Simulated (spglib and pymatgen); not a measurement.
Simulated powder pattern, Cu Kα1, λ = 1.54056 Å (kinematic, ideal powder, no thermal factors, no anomalous dispersion; the 14 strongest lines at most, above 1 %, up to 2θ = 90°):

```tsv
2θ (°)	I/Imax (%)
24.98	1.7
35.61	100
51.25	17
63.96	35
75.41	11
86.28	15
```

**Question.** Which structure gives this pattern?
(A) ZnS, F-43m (No. 216), a = b = c = 5.3874 Å, α = β = γ = 90.00°
(B) ZnS, P6₃mc (No. 186), a = b = 3.8080 Å, c = 18.6787 Å, α = β = 90.00°, γ = 120.00°
(C) YN, Fm-3m (No. 225), a = b = c = 4.8967 Å, α = β = γ = 90.00°
(D) YZn, Pm-3m (No. 221), a = b = c = 3.5624 Å, α = β = γ = 90.00°

**Answer.** D, YZn, Pm-3m (No. 221), a = b = c = 3.5624 Å, α = β = γ = 90.00°

Other candidates: YN, DFT-relaxed, Materials Project mp-2114; ZnS, DFT-relaxed, Materials Project mp-10695; ZnS, DFT-relaxed, Materials Project mp-9946.

The structure is the DFT-relaxed one (GGA, GGA+U or r2SCAN) of Materials Project entry mp-2516. Analysis: spglib and pymatgen, 0.01 Å.
